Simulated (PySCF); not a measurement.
These are PBE-D3(BJ)/def2-TZVP // r2SCAN-D4/def2-TZVP run with PySCF 2.14.0 values and carry that method's errors. Isolated molecules, 0 K electronic values unless said otherwise. One relaxed conformer stands for a flexible species; it need not be the lowest. Delta-SCF ions had no search for a lower state. Excitations are Tamm–Dancoff values on a coarser integration grid. The basis has no diffuse functions, so Rydberg states are missing or too high.

Reference species (SMILES): `C(C=O)=O` (O–C–C–O torsion 180°) (neutral, multiplicity 1).

```yaml
vertical ionisation energy (Delta-SCF): 9.92 eV
S1 oscillator strength: 0.000
S1–T1 gap (TDA): 0.59 eV
HOMO–LUMO gap: 1.96 eV
```

Changed species: `O=C=CO`.

Problem. What does the change do to the vertical ionisation energy (Delta-SCF), S1 oscillator strength, S1–T1 gap (TDA) and HOMO–LUMO gap?

Solution. the vertical ionisation energy (Delta-SCF) falls by 0.77 eV, to 9.15 eV; the S1 oscillator strength is nearly the same; the S1–T1 gap (TDA) falls by 0.11 eV, to 0.48 eV; the HOMO–LUMO gap increases by 0.81 eV, to 2.77 eV.
